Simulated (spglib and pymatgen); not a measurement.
Space group P6₃/mmc (No. 194); a = b = 5.6191 Å, c = 9.2123 Å, α = β = 90.00°, γ = 120.00°

```json
[
 {"atom": "Hf", "site": "2c", "symmetry": "-6m2", "x": "0.3333", "y": "0.6667", "z": "0.2500"},
 {"atom": "Hf", "site": "2a", "symmetry": "-3m.", "x": "0.0000", "y": "0.0000", "z": "0.0000"},
 {"atom": "Pd", "site": "6h", "symmetry": "mm2", "x": "0.3380", "y": "0.1690", "z": "0.2500"},
 {"atom": "Pd", "site": "6g", "symmetry": ".2/m.", "x": "0.5000", "y": "0.5000", "z": "0.5000"}
]
```

Decompose the zone-centre vibrations into irreducible representations and say which are IR or Raman active.

Point group 6/mmm, 16 atoms in the primitive cell, 48 modes. Γ = A1g + A2g + 2B1g + E1g + 3E2g + A1u + 5A2u + 2B1u + 4B2u + 7E1u + 5E2u. Acoustic: A2u + E1u. IR active: 4A2u + 6E1u. Raman active: A1g + E1g + 3E2g. Silent: A2g + 2B1g + A1u + 2B1u + 4B2u + 5E2u. (Labels as in phonopy's character tables, standard setting.)

Can this crystal be polar, piezoelectric or chiral, and how many independent tensor components has it?


- Point group: 6/mmm
- Centre of inversion: yes
- Chiral (Sohncke) group: no
- Spontaneous polarisation: forbidden
- Dielectric tensor: 2 independent; non-zero ε11, ε22, ε33
- Piezoelectric tensor: all zero
- Elastic tensor: 5 independent; non-zero C11, C12, C13, C22, C23, C33, C44, C55, C66

(Cartesian frame: a along x, b in the xy plane; Voigt indices.)

Coordinates from mp-11453 of the Materials Project (computed, not measured). By spglib and pymatgen, symprec 0.01 Å.
